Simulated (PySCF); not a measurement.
Proton-shift isomers of CC(=O)CC#N. Gas-phase values, no solvent. One relaxed conformer stands for each flexible species; it need not be the lowest. Strings in code marks are SMILES.

These are CAM-B3LYP-D3(BJ)/def2-TZVP run with PySCF values and carry that method's errors. 

```tsv
species	HOMO–LUMO gap (eV)	HOMO (eV)
`CC(=O)CC#N`	9.56	-9.46
`C=C(O)CC#N`	9.87	-8.74
`C/C(O)=C/C#N`	8.90	-8.65
`C/C(O)=C\C#N`	8.85	-8.49
```
